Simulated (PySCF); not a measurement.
Gas-phase reaction: C₃H₇ (i-propyl) + 2 CF₄ → 3 CH₂F + C₂HF₅

Energies from PySCF, thermal terms from the rigid-rotor harmonic-oscillator model, ideal gas at 1 bar. † marks an energy on the PBE0/def2-TZVP geometry and frequencies; other levels use their own. MP2 and CCSD(T) freeze the core. Open shells (unrestricted): C₃H₇ (i-propyl) (multiplicity 2), CH₂F (multiplicity 2); the rest are closed-shell singlets. B3LYP is the form with VWN-RPA correlation. CH₂F: computed as isolated molecules; such fragments, hydroxides, amides, oligomers or adducts are transient or little studied in the gas. MP2 isn't extrapolated to the basis-set limit. CCSD(T) isn't extrapolated to the basis-set limit.

| level | ΔH°(298 K), kJ |
|---|---|
| B3LYP/def2-TZVP† | 530 |
| CCSD(T)/def2-SVP† | ? |
| HF/def2-TZVP† | 464 |
| M06-2X/def2-TZVP† | 575 |
| MP2/def2-TZVPP† | 596 |
| PBE/def2-TZVP† | ? |
| PBE0/def2-TZVP | ? |
| r2SCAN/def2-TZVP† | ? |
| LDA/def2-TZVP† | 652 |
| ωB97X-V/def2-TZVP† | 570 |

Question: Fill in the missing entries.

Answer: 
- CCSD(T)/def2-SVP†, ΔH°(298 K), kJ: 611
- PBE/def2-TZVP†, ΔH°(298 K), kJ: 554
- PBE0/def2-TZVP, ΔH°(298 K), kJ: 568
- r2SCAN/def2-TZVP†, ΔH°(298 K), kJ: 555
